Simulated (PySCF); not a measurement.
Ligands exchanged one at a time, Ge Br-OCH3. Gas-phase values, no solvent. One relaxed conformer stands for each flexible species; it need not be the lowest. Strings in code marks are SMILES.

Level of theory: ωB97X-D3(BJ)/def2-TZVP // PBE0-D3(BJ)/def2-SVP (PySCF). All candidates: neutral, multiplicity 1. Excitations are Tamm–Dancoff values on a coarser integration grid. The basis has no diffuse functions, so Rydberg states are missing or too high.

* **S1 excitation (TDA)**: 5.34 eV
* **HOMO–LUMO gap**: 10.33 eV
* **HOMO**: -11.22 eV

Question: Say which member has these values.
A. `C[O][Ge]([Br])([Br])[Br]` (C–O–Ge–Br torsion 60°)
B. `C[O][Ge]([O]C)([O]C)[O]C`
C. `[Br][Ge]([Br])([Br])[Br]`
D. `C[O][Ge]([Br])([Br])[O]C` (C–O–Ge–Br torsion -179°, Br–Ge–O–C torsion 63°)

Answer: C, `[Br][Ge]([Br])([Br])[Br]`. The others give `C[O][Ge]([Br])([Br])[O]C` (C–O–Ge–Br torsion -179°, Br–Ge–O–C torsion 63°): 6.24 eV, 11.58 eV, -10.96 eV; `C[O][Ge]([O]C)([O]C)[O]C`: 7.59 eV, 13.01 eV, -10.60 eV; `C[O][Ge]([Br])([Br])[Br]` (C–O–Ge–Br torsion 60°): 5.70 eV, 10.85 eV, -11.05 eV
